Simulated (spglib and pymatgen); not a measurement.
Space group C2/m (No. 12); a = 19.006 Å, b = 3.659 Å, c = 9.129 Å, α = γ = 90.00°, β = 104.29°

```
atom  site  symmetry       x       y       z
----  ----  --------  ------  ------  ------
K       2d       2/m  0.0000  0.5000  0.5000
Ti      2a       2/m  0.0000  0.0000  0.0000
Ti      4i         m  0.3475  0.0000  0.0096
Ti      4i         m  0.2907  0.0000  0.6491
Se      4i         m  0.0736  0.5000  0.1718
Se      4i         m  0.0860  0.0000  0.8165
Se      4i         m  0.1618  0.0000  0.4970
Se      4i         m  0.2394  0.0000  0.1581
```

Q: Which lines does a powder of this crystal give with Cu Kα radiation (λ = 1.54184 Å)?

A: Simulated powder pattern, Cu Kα, λ = 1.54184 Å (kinematic, ideal powder, no thermal factors, no anomalous dispersion; the 30 strongest lines at most, above 1 %, up to 2θ = 90°):

| 2θ (°) | d (Å) | I/Imax (%) | hkl |
|---|---|---|---|
| 9.60 | 9.209 | 16 | (200) |
| 10.00 | 8.846 | 25 | (001) |
| 12.04 | 7.350 | 19 | (-2 0 1) |
| 30.31 | 2.949 | 27 | (003) |
| 31.09 | 2.876 | 49 | (-6 0 2) |
| 31.38 | 2.850 | 100 | (311) |
| 32.80 | 2.730 | 57 | (-3 1 2) |
| 33.17 | 2.701 | 25 | (601) |
| 36.68 | 2.450 | 14 | (-6 0 3) |
| 37.13 | 2.422 | 27 | (312) |
| 39.16 | 2.301 | 39 | (-3 1 3) |
| 39.66 | 2.273 | 20 | (602) |
| 44.17 | 2.050 | 9.8 | (-6 0 4) |
| 44.72 | 2.027 | 15 | (313) |
| 47.17 | 1.927 | 12 | (-3 1 4) |
| 49.84 | 1.830 | 28 | (020) |
| 49.86 | 1.829 | 52 | (-9 1 1) |
| 52.97 | 1.729 | 8.2 | (-6 0 5) |
| 53.60 | 1.710 | 16 | (314) |
| 56.36 | 1.633 | 16 | (-3 1 5) |
| 59.07 | 1.564 | 8.6 | (-9 1 4) |
| 59.46 | 1.555 | 8.0 | (023) |
| 59.88 | 1.545 | 8.4 | (912) |
| 59.92 | 1.544 | 14 | (-6 2 2) |
| 61.19 | 1.515 | 8.4 | (621) |
| 63.05 | 1.474 | 12 | (006) |
| 65.50 | 1.425 | 8.2 | (622) |
| 83.68 | 1.156 | 11 | (-9 1 7) |
| 84.37 | 1.148 | 10 | (026) |
| 85.09 | 1.140 | 7.8 | (915) |

Structure: Materials Project mp-976257, relaxed with DFT. Analysis: spglib and pymatgen, 0.01 Å.
